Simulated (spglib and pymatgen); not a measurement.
LiCrPHO$_{5}$: a form to analyse

```
CELL_PARAMETERS angstrom
      5.07045     0.00000     0.00000
     -0.71710     5.25008     0.00000
     -2.36072    -2.38742     6.35989
ATOMIC_POSITIONS crystal
  Li 0.74700 0.39410 0.82500
  Li 0.25300 0.60590 0.17500
  Cr 0.00000 0.00000 0.50000
  Cr 0.00000 0.00000 0.00000
  H  0.35940 0.06850 0.34740
  H  0.64060 0.93150 0.65260
  P  0.67680 0.36170 0.23110
  P  0.32320 0.63830 0.76890
  O  0.83960 0.04550 0.72260
  O  0.16040 0.95450 0.27740
  O  0.73270 0.21120 0.38700
  O  0.26730 0.78880 0.61300
  O  0.31140 0.33910 0.66320
  O  0.68860 0.66090 0.33680
  O  0.36730 0.24370 0.06580
  O  0.63270 0.75630 0.93420
  O  0.88960 0.34120 0.11830
  O  0.11040 0.65880 0.88170
```

Problem. Convert this structure to an XYZ file.

Solution. 
```xyz
18
Lattice="5.0705 0.0000 0.0000 -0.7171 5.2501 0.0000 -2.3607 -2.3874 6.3599" Properties=species:S:1:pos:R:3 pbc="T T T"
Li     1.5574     0.0994     5.2469
Li     0.4352     2.7632     1.1130
Cr    -1.1804    -1.1937     3.1799
Cr     0.0000     0.0000     0.0000
H      0.9531    -0.4698     2.2094
H      1.0395     3.3324     4.1505
P      2.6267     1.3472     1.4698
P     -0.6341     1.5154     4.8901
O      2.5187    -1.4863     4.5957
O     -0.5260     4.3489     1.7642
O      2.6501     0.1849     2.4613
O     -0.6574     2.6778     3.8986
O     -0.2299     0.1970     4.2179
O      2.2225     2.6657     2.1420
O      1.5323     1.1224     0.4185
O      0.4603     1.7403     5.9414
O      3.9867     1.5089     0.7524
O     -1.9941     1.3538     5.6075
```

Structure: Materials Project mp-753051, relaxed with DFT. (spglib and pymatgen; tolerance 0.01 Å.)
